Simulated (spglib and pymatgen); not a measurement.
## Ba$_{2}$CrO$_{4}$ in Pnma

```cif
data_Ba8Cr4O16
_chemical_formula_sum 'Ba8 Cr4 O16'
_space_group_name_H-M_alt 'Pnma'
_space_group_IT_number 62
_space_group_name_Hall '-P 2ac 2n'
_cell_length_a 7.68183
_cell_length_b 5.91945
_cell_length_c 10.54556
_cell_angle_alpha 90.000
_cell_angle_beta 90.000
_cell_angle_gamma 90.000
loop_
_space_group_symop_operation_xyz
  'x, y, z'
  '-x, -y, -z'
  '-x+1/2, -y, z+1/2'
  'x+1/2, y, -z+1/2'
  'x+1/2, -y+1/2, -z+1/2'
  '-x+1/2, y+1/2, z+1/2'
  '-x, y+1/2, -z'
  'x, -y+1/2, z'
loop_
_atom_site_label
_atom_site_type_symbol
_atom_site_symmetry_multiplicity
_atom_site_Wyckoff_symbol
_atom_site_fract_x
_atom_site_fract_y
_atom_site_fract_z
_atom_site_occupancy
Ba1 Ba 4 c 0.49392 0.25000 0.30547 1
Ba2 Ba 4 c 0.14976 0.25000 0.57547 1
Cr1 Cr 4 c 0.21968 0.25000 0.92138 1
O1 O 8 d 0.19124 0.50526 0.35118 1
O2 O 4 c 0.31263 0.25000 0.07775 1
O3 O 4 c 0.00859 0.75000 0.08103 1
```

Q: Decompose the zone-centre vibrations into irreducible representations and say which are IR or Raman active.

A: Point group mmm, 28 atoms in the primitive cell, 84 modes. Γ = 13Ag + 8B1g + 13B2g + 8B3g + 8Au + 13B1u + 8B2u + 13B3u. Acoustic: B1u + B2u + B3u. IR active: 12B1u + 7B2u + 12B3u. Raman active: 13Ag + 8B1g + 13B2g + 8B3g. Silent: 8Au. (Labels as in phonopy's character tables, standard setting.)

The structure is the DFT-relaxed one (GGA, GGA+U or r2SCAN) of Materials Project entry mp-17520. Worked out with spglib and pymatgen to 0.01 Å.
